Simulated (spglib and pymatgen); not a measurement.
LaSiPt3: one structure

```
CELL_PARAMETERS angstrom
      4.14266     0.00000     0.00000
      0.00000     4.14266     0.00000
      0.00000     0.00000     5.45411
ATOMIC_POSITIONS crystal
  La 0.50000 0.50000 0.69522
  Si 0.00000 0.00000 0.97332
  Pt 0.50000 0.00000 0.19528
  Pt 0.00000 0.50000 0.19528
  Pt 0.00000 0.00000 0.54911
```

Question: Compute the reciprocal basis b1, b2, b3 (a_i·b_j = 2π δ_ij).

Answer: rows in 1/Å:
```
1.5167  0.0000  0.0000
0.0000  1.5167  0.0000
0.0000  0.0000  1.1520
```

Zone volume 2.650 Å⁻³.

Question: How many irreducible k-points remain of a Γ-centred 8×8×6 mesh, with time reversal?

Answer: 60 of 384.

Coordinates from mp-1206882 of the Materials Project (computed, not measured). By spglib and pymatgen, symprec 0.01 Å.
